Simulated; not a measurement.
# Phonons of Zr2W in the C11b ordering, part 3 of 4

Question: is the lattice of Zr2W in the C11b ordering stable, and if so, what are its coupling constant and resistivity?

DFT PBEsol, scalar-relativistic, plane waves, PAW.

So far. Step 3 (Relaxation): The largest force is now 0.0031 eV/Å and the largest stress component 0.019 GPa. Step 4 (Tight relaxation): The largest force is now 2.1e-4 eV/Å and the largest stress component 0.0070 GPa, small enough for phonons. The relaxed cell has a = 3.357, c = 10.419 Å (conventional setting).

The structure was built from a prototype and need not be the compound's stable phase.

**5. Phonons: q 2×2×2, k 6×6×6**

Before any scattering is computed, the phonons show whether the structure is a minimum.

Input file input.yaml:

```yaml
crystal:
  lattice:
    - [3.3565766221, 0.0, 1.6157e-06]
    - [0.0, 3.3565766221, 1.6157e-06]
    - [1.6782858033, 1.6782858033, 5.2097320783]
  atoms:
    - { symbol: W, position: [0.0, 0.0, 0.0] }
    - { symbol: Zr, position: [0.6510736892, 0.6510736892, 0.6978526215] }
    - { symbol: Zr, position: [0.3489263108, 0.3489263108, 0.3021473785] }
kpoints:
  mp_grid: { grid: [6, 6, 6] }
hamiltonian:
  xc: pbesol
scf:
  occupations: { method: methfessel_paxton, width: 0.2 }
output:
  eigenvalues: true
phonons:
  method: dfpt
  qmesh: [2, 2, 2]
  temperatures: { t_max: 1000, t_step: 50 }
  qpath:
    path:
      - [[0.0, 0.0, 0.0], [0.5, 0.5, 0.5], [0.5, 0.5, 0.75], [0.5, 0.0, 0.5], [0.0, 0.0, 0.0], [0.0, 0.0, 0.5], [0.44811132, 0.0, 0.72405566]]
      - [[0.55188868, 0.0, 0.27594434], [0.0, 0.0, 0.0]]
      - [[0.5, 0.5, 0.5], [0.55188868, 0.44811132, 0.5]]
      - [[0.44811132, 0.44811132, 0.94811132], [0.0, 0.0, 0.5]]
    npoints: 10
```

The run is started by

```
$ dft run input.yaml --threads 4 --pin off --max-ram 8192MiB --backend cpu --events-out ev --progress --plain --runs-dir out
```

Numbers of over 12 decimals in the logs are rounded to 6 here.

Log:

```text
Warning: phonons: the dynamical matrix that this run interpolates holds no multipole term above the dipole-dipole one, and a site of this crystal is no centre of inversion, so its interpolated transverse optical and acoustic branches and sound speeds can stay off near Gamma, and the density of states and the thermodynamics with them. What a run solves at a wave vector of phonons.qpoints, Gamma apart, where the deck admits one, is free of this, and under fd what a larger phonons.supercell samples
[...]
Crystal: 3 atoms, lattice volume = 58.696 Å³
Basis set: ecut = 420 eV, 1165 PW (Γ), exchange–correlation on 80×80×80 points (8 copies of the dense FFT grid, shifted against one another)
Bands: 23, of which v1, the nominal top of the filled ones, is band 19 counted from 1 (18 counted from 0)
Symmetry: 16 space group operations
k-points: 30 of 216
[...]
SCF iter   1: F=—  HF=-18513.415525 eV  |F-HF|=—  |Δ(HF+E_count)|=         —  Δρ=7.17e-3  dr2=8.91e-2  ethr=1.77e-3  ⟨swp⟩=4.3  Hψ=2670  notcnv=0
[...]
SCF iter   9: F=-18513.402736 eV  HF=-18513.402736 eV  |F-HF|=3.64e-12  |Δ(HF+E_count)|=  3.64e-12  S|Δr|=    0.00e0  Δρ=1.66e-8  dr2=1.77e-13  ethr=1.00e-12  ⟨swp⟩=5.0  Hψ=2701  notcnv=0
SCF 1 converged in 9 iterations: F = -18513.402736 eV  dr2 = 1.77e-13
[...]
SCF iter   1: F=—  HF=-18513.402736 eV  |F-HF|=—  |Δ(HF+E_count)|=         —  Δρ=3.71e-7  dr2=7.20e-11  ethr=2.83e-8  ⟨swp⟩=3.2  Hψ=4663  notcnv=0
eigensolver tolerance schedule: the retry pair's looser diagonalisation over-reported the residual by 149463.29 of it (diagonalisation noise at an unbounded share of the residual, at the tolerance the schedule requests for it); recorded, not acted on — ethr = c·dr2/N_el stays at c = 1.0e-1
[...]
SCF iter   2: F=—  HF=-18513.402736 eV  |F-HF|=—  |Δ(HF+E_count)|=   4.63e-7  S|Δr|=    0.00e0  Δρ=1.74e-7  dr2=1.92e-11  ethr=1.00e-12  ⟨swp⟩=4.0  Hψ=1862  notcnv=0
SCF iter   3: F=-18513.402736 eV  HF=-18513.402736 eV  |F-HF|=7.28e-12  |Δ(HF+E_count)|=    0.00e0  S|Δr|=    0.00e0  Δρ=1.20e-7  dr2=8.63e-12  ethr=1.00e-12  ⟨swp⟩=3.2  Hψ=1415  notcnv=0
SCF 2 converged in 3 iterations: F = -18513.402736 eV  dr2 = 8.63e-12
phonons: the bands overlap, so this run is a metal and interpolates without the dipole-dipole term. If the crystal is really an insulator or semiconductor, its LO-TO splitting is missing
NSCF: frozen V_eff on 30 k-points
[...]
DFPT response loops at q = (0, 0, 0) (fractional): preconditioner auto → Kerker (q_TF=auto, 2.538 Å⁻¹) (partly filled bands, converged f_vac=0.000); β = 1.00, the filter's whole step (`scf.mixing.beta` (0.50) is not read by the response loops under this deck's `scf.mixing.preconditioner`; to damp them name `kerker` or `kerker_dos`, under which they read `scf.mixing.beta`, and type it under 1.00, their step now; both keys bind the ground state too); Broyden in place of MSR1
[...]
SCF converged after 9 iterations
Stability not checked: this state was not tested for a lower state beside it, because cold or Methfessel-Paxton smearing, or corrected tetrahedra, fill the levels in a way that the test cannot read (fill_not_monotonic; see scf.lower_state_search)
Free energy (F): -18513.402736 eV
[...]
Internal energy: -18513.381643 eV  (E = F + TS)
E sigma→0 (E₀):  -18513.397463 eV
Entropy (-TS):   -0.021093 eV (-7.031 meV/atom)
Fermi energy:    16.672027 eV
[...]
--- Band table (eV; the first three rows and the last of 30) ---
  k-point 0: bands = [... 15 lower, 14.5101, 15.3184, 17.0913, 17.0913, 17.0939, 19.3824, 19.3869, 19.3869]
  k-point 1: bands = [... 15 lower, 14.2383, 15.7026, 17.0744, 17.0744, 17.1450, 18.5317, 18.5317, 19.7754]
  k-point 2: bands = [... 15 lower, 13.4802, 16.5759, 17.0470, 17.0470, 17.2600, 17.9685, 17.9685, 18.8871]
  k-point 29: bands = [... 15 lower, 15.1721, 15.5352, 15.5678, 16.0143, 17.6210, 18.4328, 19.5880, 19.9132]
--- Phonons (Γ-DFPT): 4 representative perturbations + reference (Σ response iterations 12) ---
  ASR residual: 1.667e-5 → 0.000e0 eV/Å²; symmetrization residual: 2.674e-4 eV/Å²
  ASR residual per site (eV/Å²): 1.56e-5 1.67e-5 1.67e-5
  Γ frequencies (cm⁻¹): 0.00 0.00 0.00 108.60 108.60 144.33 144.33 152.67 179.65
--- Phonons (arbitrary-q DFPT): 4 irreducible q on the 2×2×2 mesh ---
  q = [0.0000, 0.0000, 0.0000] (star 1, of the zone-centre solve; hermiticity 3.34e-5, symmetrization 1.74e-5): -0.00 0.00 0.00 108.60 108.60 144.33 144.33 152.67 179.65
  q = [0.0000, 0.0000, -0.5000] (star 1, 4 solved perturbations in 228 linear systems a pass and spin channel, the states on 112 of 216 k-point pairs; hermiticity 2.54e-4, symmetrization 1.27e-4): 45.58 45.58 55.77 55.77 75.82 154.15 170.80 175.51 175.51
  q = [0.0000, -0.5000, 0.0000] (star 4, 6 solved perturbations on 68 of 216 k-point pairs; hermiticity 4.40e-4, symmetrization 2.11e-5): -59.87 75.27 78.91 95.60 101.49 118.10 135.33 169.89 174.18
[...]
sum rule: each row above includes the acoustic sum rule's correction from the zone centre's row sums; it moved no ω² by more than (0.22 cm⁻¹)²
  mesh force constants: q→R imaginary residual 1.85e-17; ASR residual 1.667e-5 → 0.000e0 eV/Å²; symmetrization residual 5.329e-15 eV/Å²
  interpolated dispersion: 94 rows × 9 modes
  density of states and harmonic sums: on the 20×20×12 q-mesh, interpolated from the force constants of a 2×2×2 supercell (no non-analytic term)
  largest difference from the sums on the solved wave vectors: F 1.11e-1 eV, S 1.45e-4 and C_V 3.40e-5 eV/K
  zero-point energy: 0.059013 eV/cell   skipped modes (ω ≤ 0): 468, of them read as no rigid motion or as one in doubt: 465 (4.833e-1 modes/cell left out, lowest -65.34 cm⁻¹)   left out of the sums: 5.38e-2 of the cell's modes: C_V's classical limit lies that fraction below 3 k_B per atom; for a crystal, a wire or a layer, F and S can be off by more, and a phonons.interpolated_qmesh denser along its periods is the remedy for the sampling
```

It took 34 s on 4 threads of Intel Xeon Platinum 8375C at 2.90GHz (Ice Lake), shared host; peak memory 0.87 GiB; 2.1 min of CPU time.

This step gave:

| Quantity | Value |
| --- | --- |
| share of imaginary modes in the plain interpolation between solved wavevectors | 0.0548 |
| highest frequency, solved or plainly interpolated | 182.2 cm⁻¹ |

Solved on the 2×2×2 mesh alone; all other wavevectors are interpolated. Phonon branches along the path, in cm⁻¹:

| point | branch 1 | branch 2 | branch 3 | branch 4 | branch 5 | branch 6 | branch 7 | branch 8 | branch 9 |
| --- | --- | --- | --- | --- | --- | --- | --- | --- | --- |
| Γ | 0 | 0 | 0 | 109 | 109 | 144 | 144 | 153 | 180 |
| halfway | 48 | 71 | 90 | 100 | 117 | 123 | 124 | 132 | 172 |
| X | 49 | 97 | 98 | 99 | 102 | 112 | 122 | 133 | 160 |
| halfway | 57 | 96 | 98 | 98 | 101 | 116 | 116 | 131 | 162 |
| P | 65 | 96 | 96 | 100 | 100 | 108 | 124 | 124 | 164 |
| halfway | 11 | 86 | 102 | 103 | 106 | 108 | 122 | 147 | 167 |
| N | -60 | 75 | 79 | 96 | 102 | 118 | 135 | 170 | 174 |
| halfway | 16 | 21 | 76 | 111 | 111 | 127 | 134 | 153 | 177 |
| Γ | 0 | 0 | 0 | 109 | 109 | 144 | 144 | 153 | 180 |
| halfway | 20 | 20 | 55 | 85 | 85 | 151 | 163 | 163 | 177 |
| M | 46 | 46 | 56 | 56 | 76 | 154 | 171 | 176 | 176 |
| halfway | 10 | 58 | 65 | 80 | 95 | 142 | 150 | 168 | 181 |
| S | -66 | 74 | 84 | 100 | 110 | 113 | 130 | 168 | 178 |
| jump to S0 | -66 | 74 | 84 | 100 | 110 | 113 | 130 | 168 | 178 |
| halfway | -9 | 24 | 83 | 108 | 116 | 129 | 132 | 146 | 176 |
| Γ | 0 | 0 | 0 | 109 | 109 | 144 | 144 | 153 | 180 |
| jump to X | 49 | 97 | 98 | 99 | 102 | 112 | 122 | 133 | 160 |
| halfway | 48 | 97 | 98 | 99 | 102 | 111 | 122 | 134 | 160 |
| R | 44 | 98 | 99 | 101 | 102 | 110 | 122 | 135 | 161 |
| jump to G | 44 | 98 | 99 | 101 | 102 | 110 | 122 | 135 | 161 |
| halfway | -37 | 72 | 76 | 96 | 98 | 135 | 150 | 161 | 167 |
| M | 46 | 46 | 56 | 56 | 76 | 154 | 171 | 176 | 176 |

The phonon branches as a text plot (rows in cm⁻¹; labels by their first letter):

```
    177 |*****             ****************************        **
    167 |     ****  ***********       * *********       *********
    156 |*        **     *     **  *** *** *     **    *   ***  *
    146 |***                     **** *   **       ****  ** * **
    136 |  ****   **   **  ***  **          *  ******  **  ***
    125 |    ***** ****  **   ***            **   *    *****
    115 |  **********  ***********           ********* * *
    105 |**  ******************  ****       ****  *   ******
     94 |     *  ************        *          **     **** **
     84 |      **        * *  **      *   ***** ***       ** **
     74 |    **           ****  *      *** ** **   *        * ***
     64 |   **      **       *         *  ****      *        ****
     53 |      *  **  **         *    * ****    *             ***
     43 |  **** **            *   *     ** *         * *        *
     33 |  **           *      *     * *         *      *     *
     22 | **                    ** *  *           *** *
     12 | *                     * ****            *  *
      2 |*                          *                 *
     -9 |                      * ***                 **
    -19 |                                          **    *   *
    -29 |                *    *                  *
    -40 |                                   *             ***
    -50 |                 *                     *
    -60 |                  ***               ***
         Γ         X P      N       Γ   M     S|S    ΓR|G       M
```

Lowest modes at the softest wavevector of the mesh. The modes at q = (0.500, 0.000, 0.000) (shares of kinetic energy by element, %) (negative means imaginary):

| mode | frequency (cm⁻¹) | W % | Zr % |
| --- | --- | --- | --- |
| 1 | -59.9 | 94 | 6 |
| 2 | 75.3 | 0 | 100 |
| 3 | 78.9 | 85 | 15 |
| 4 | 95.6 | 77 | 23 |
| 5 | 101.5 | 0 | 100 |
| 6 | 118.1 | 23 | 77 |

Displacements in mode 1 (-59.9 cm⁻¹), the largest set to 1, in the home cell:
```
W1  -0.14  0.00  1.00
Zr2 -0.21  0.00  0.15
Zr3  0.21  0.00 -0.15
```

Displacements in mode 5 (101.5 cm⁻¹), the largest set to 1, in the home cell:
```
W1   0.00  0.00  0.00
Zr2 -0.12  0.00 -1.00
Zr3 -0.12  0.00 -1.00
```

Among the solved wavevectors the lowest mode, translations apart, is -59.9 cm⁻¹, imaginary.

**6. Lattice stability: q 2×2×2, k 8×8×8**

An imaginary mode on so few k-points may come from the sampling, so the phonons are repeated with another k mesh.

input.yaml, as its differences from that of step 5:

```diff
@@ -10,3 +10,3 @@
 kpoints:
-  mp_grid: { grid: [6, 6, 6] }
+  mp_grid: { grid: [8, 8, 8] }
 hamiltonian:
```

The mesh is denser.

Log:

```text
[...]
Crystal: 3 atoms, lattice volume = 58.696 Å³
Basis set: ecut = 420 eV, 1165 PW (Γ), exchange–correlation on 80×80×80 points (8 copies of the dense FFT grid, shifted against one another)
Bands: 23, of which v1, the nominal top of the filled ones, is band 19 counted from 1 (18 counted from 0)
Symmetry: 16 space group operations
k-points: 59 of 512
[...]
SCF iter   1: F=—  HF=-18513.458933 eV  |F-HF|=—  |Δ(HF+E_count)|=         —  Δρ=6.95e-3  dr2=7.59e-2  ethr=1.77e-3  ⟨swp⟩=4.3  Hψ=5116  notcnv=0
[...]
SCF iter   9: F=-18513.446762 eV  HF=-18513.446762 eV  |F-HF|=3.64e-12  |Δ(HF+E_count)|=  3.64e-12  S|Δr|=    0.00e0  Δρ=5.10e-8  dr2=2.10e-12  ethr=1.00e-12  ⟨swp⟩=5.1  Hψ=6008  notcnv=0
SCF 1 converged in 9 iterations: F = -18513.446762 eV  dr2 = 2.10e-12
[...]
SCF iter   4: F=-18513.446762 eV  HF=-18513.446762 eV  |F-HF|=0.00e0  |Δ(HF+E_count)|=  7.28e-12  S|Δr|=    0.00e0  Δρ=9.15e-8  dr2=5.59e-12  ethr=1.00e-12  ⟨swp⟩=2.1  Hψ=2016  notcnv=0
SCF 2 converged in 4 iterations: F = -18513.446762 eV  dr2 = 5.59e-12
[...]
SCF converged after 9 iterations
[...]
Free energy (F): -18513.446762 eV
[...]
Internal energy: -18513.444289 eV  (E = F + TS)
E sigma→0 (E₀):  -18513.446143 eV
Entropy (-TS):   -0.002473 eV (-0.824 meV/atom)
Fermi energy:    16.703043 eV
[...]
--- Band table (eV; the first three rows and the last of 59) ---
  k-point 0: bands = [... 15 lower, 14.5102, 15.3167, 17.0858, 17.0858, 17.0909, 19.3812, 19.3834, 19.3834]
  k-point 1: bands = [... 15 lower, 14.3605, 15.5427, 17.0757, 17.0757, 17.1204, 18.7236, 18.7236, 19.6131]
  k-point 2: bands = [... 15 lower, 13.8936, 16.0995, 17.0539, 17.0539, 17.1970, 18.2060, 18.2060, 19.3958]
  k-point 58: bands = [... 15 lower, 15.1599, 15.6622, 15.7412, 15.7412, 18.0495, 18.0495, 19.5820, 19.9051]
[...]
ASR residual: 4.455e-5 → 0.000e0 eV/Å²; symmetrization residual: 2.666e-4 eV/Å²
  ASR residual per site (eV/Å²): 4.45e-5 2.09e-5 2.09e-5
  Γ frequencies (cm⁻¹): 0.00 0.00 0.00 120.56 120.56 142.57 142.75 142.75 210.67
--- Phonons (arbitrary-q DFPT): 4 irreducible q on the 2×2×2 mesh ---
[...]
interpolated dispersion: 94 rows × 9 modes
[...]
```

Wall time 72 s (4 threads); peak memory 1.3 GiB; 4.4 min of CPU time.

This step gave:

```
share of imaginary modes in the plain interpolation between solved wavevectors : 0.013
highest frequency, solved or plainly interpolated                              : 210.7 cm⁻¹
```

Solved on the 2×2×2 mesh alone; all other wavevectors are interpolated. The phonon branches at the labelled points (cm⁻¹):

| point | branch 1 | branch 2 | branch 3 | branch 4 | branch 5 | branch 6 | branch 7 | branch 8 | branch 9 |
| --- | --- | --- | --- | --- | --- | --- | --- | --- | --- |
| Γ | 0 | 0 | 0 | 121 | 121 | 143 | 143 | 143 | 211 |
| halfway | 70 | 84 | 102 | 116 | 137 | 138 | 139 | 149 | 190 |
| X | 82 | 108 | 121 | 134 | 136 | 144 | 153 | 153 | 180 |
| halfway | 83 | 110 | 118 | 135 | 136 | 143 | 153 | 153 | 181 |
| P | 84 | 114 | 114 | 136 | 136 | 141 | 152 | 152 | 181 |
| halfway | 56 | 109 | 109 | 129 | 133 | 135 | 139 | 167 | 179 |
| N | -28 | 102 | 102 | 113 | 116 | 134 | 142 | 177 | 182 |
| halfway | 45 | 58 | 90 | 115 | 124 | 125 | 144 | 160 | 194 |
| Γ | 0 | 0 | 0 | 121 | 121 | 143 | 143 | 143 | 211 |
| halfway | 11 | 11 | 52 | 87 | 87 | 136 | 167 | 167 | 193 |
| M | 40 | 40 | 50 | 50 | 79 | 140 | 163 | 179 | 179 |
| halfway | 40 | 72 | 77 | 82 | 90 | 140 | 160 | 162 | 186 |
| S | -48 | 98 | 106 | 120 | 124 | 130 | 136 | 170 | 186 |
| jump to S0 | -48 | 98 | 106 | 120 | 124 | 130 | 136 | 170 | 186 |
| halfway | 46 | 63 | 98 | 110 | 132 | 138 | 138 | 151 | 194 |
| Γ | 0 | 0 | 0 | 121 | 121 | 143 | 143 | 143 | 211 |
| jump to X | 82 | 108 | 121 | 134 | 136 | 144 | 153 | 153 | 180 |
| halfway | 81 | 109 | 120 | 134 | 136 | 144 | 153 | 153 | 180 |
| R | 78 | 110 | 120 | 134 | 135 | 144 | 152 | 154 | 179 |
| jump to G | 78 | 110 | 120 | 134 | 135 | 144 | 152 | 154 | 179 |
| halfway | 32 | 89 | 92 | 104 | 106 | 142 | 163 | 165 | 172 |
| M | 40 | 40 | 50 | 50 | 79 | 140 | 163 | 179 | 179 |

The phonon branches as a text plot (rows in cm⁻¹; labels by their first letter):

```
    205 |****                    *****              ***
    195 |    **                 *     *            *
    184 |      **********  *****        ***********    *        *
    173 |                ******        *  *    **       ********
    162 |              **      **     * *******  **      ********
    152 |    **********          **  *      *      *   ****
    141 |********************************************************
    130 |  ***  ****    **********           ********  ***
    119 |**** *******     ***********        ****  ****** **
    108 |    * * ********** *        *       ** ***    **** *
     98 |     ***          *****            ****           * *
     87 |    **    ***          *     *     **  *  *        **
     76 |    *   **   **               ******          *     ****
     65 |   *****       *     *  *     *  **     *  *   *     **
     55 |   *                  **     * ****      **     *    ***
     44 |  *             *    * ***     **          **    *  *  *
     33 |                 *       *  * *         * * *     **
     22 | *                      * *        *       * *
     12 |                         *** *              **
      1 |*                          **
    -10 |
    -21 |                  * *                  *
    -31 |                   *
    -42 |                                    ***
         Γ         X P      N       Γ   M     S|S    ΓR|G       M
```

Lowest modes at the softest wavevector of the mesh. Modes at q = (0.000, 0.500, 0.000), with each element's share of the kinetic energy (negative means imaginary):

| mode | frequency (cm⁻¹) | W % | Zr % |
| --- | --- | --- | --- |
| 1 | -27.7 | 94 | 6 |
| 2 | 101.8 | 84 | 16 |
| 3 | 101.9 | 83 | 17 |
| 4 | 113.0 | 0 | 100 |
| 5 | 116.3 | 0 | 100 |
| 6 | 133.9 | 16 | 84 |

Displacements in mode 1 (-27.7 cm⁻¹), the largest set to 1, in the home cell:
```
W1   0.00 -0.09  1.00
Zr2  0.00 -0.11  0.23
Zr3  0.00  0.11 -0.23
```

Displacements in mode 4 (113.0 cm⁻¹), the largest set to 1, in the home cell:
```
W1   0.00  0.00  0.00
Zr2 -1.00  0.00  0.00
Zr3 -1.00  0.00  0.00
```

The modes has structure finer than the step of the table below, so its rows give means over 10 cm⁻¹, whole bins alone (the curve runs from -57 to 227 cm⁻¹). Peaks (cm⁻¹: height): W 64.4: 0.0260, 107.3: 0.0506; Zr 134.1: 0.150, 180.5: 0.0759.

Phonopy on the run's constants, 17x17x11 mesh, Gaussian sigma 2.0 cm⁻¹. The modes by wavenumber; means over each step; values in 1/cm⁻¹/cell:

| wavenumber (cm⁻¹) | W | Zr |
| --- | --- | --- |
| -50 | 3.5e-4 | 6.3e-5 |
| -40 | 0.00213 | 3.6e-4 |
| -30 | 0.00364 | 5.1e-4 |
| -20 | 0.00254 | 2.9e-4 |
| -10 | 0.00142 | 2.1e-4 |
| 0 | 5.8e-4 | 2.1e-4 |
| 10 | 0.00228 | 7.0e-4 |
| 20 | 0.00505 | 0.00184 |
| 30 | 0.00881 | 0.00354 |
| 40 | 0.0142 | 0.00568 |
| 50 | 0.0209 | 0.00809 |
| 60 | 0.0218 | 0.00689 |
| 70 | 0.0236 | 0.00859 |
| 80 | 0.0187 | 0.0104 |
| 90 | 0.0216 | 0.0142 |
| 100 | 0.0371 | 0.0201 |
| 110 | 0.0461 | 0.0303 |
| 120 | 0.0177 | 0.0590 |
| 130 | 0.0138 | 0.107 |
| 140 | 0.0118 | 0.0991 |
| 150 | 0.00761 | 0.0389 |
| 160 | 0.00526 | 0.0391 |
| 170 | 0.00510 | 0.0537 |
| 180 | 0.00599 | 0.0628 |
| 190 | 0.00164 | 0.0208 |
| 200 | 1.4e-4 | 0.00635 |
| 210 | 1.0e-5 | 0.00150 |
| 220 | 0 | 2.0e-6 |

No LO-TO term; unit eigenvectors of the mass-weighted matrix. The modes at Γ (shares of kinetic energy by element, %):

| mode | frequency (cm⁻¹) | symmetry | W % | Zr % |
| --- | --- | --- | --- | --- |
| 1 | 0.0 | unnamed | 50 | 50 |
| 2 | 0.0 | unnamed | 50 | 50 |
| 3 | 0.0 | unnamed | 50 | 50 |
| 4 | 120.6 | Eg | 0 | 100 |
| 5 | 120.6 | Eg | 0 | 100 |
| 6 | 142.6 | unnamed | 50 | 50 |
| 7 | 142.7 | unnamed | 50 | 50 |
| 8 | 142.7 | unnamed | 50 | 50 |
| 9 | 210.7 | A1g | 0 | 100 |

Displacements in mode 5 (120.6 cm⁻¹), the largest set to 1:
```
W1   0.00  0.00  0.00
Zr2  1.00 -0.53  0.00
Zr3 -1.00  0.53  0.00
```

Displacements in mode 9 (210.7 cm⁻¹), the largest set to 1:
```
W1   0.00  0.00  0.00
Zr2  0.00  0.00  1.00
Zr3  0.00  0.00 -1.00
```

Among the solved wavevectors the lowest mode, translations apart, is -27.7 cm⁻¹, imaginary.

[end of part 3 of 4]

[Logs are printed without paths, hosts, clocks, repeated set-up lines and the standing remarks that a program may print on its own settings, such as how far it seeks lower states.]

[Hosts, paths, dates, database ids (printed as entryN), source tags and the programs' standing remarks are cut or masked in the printed files.]
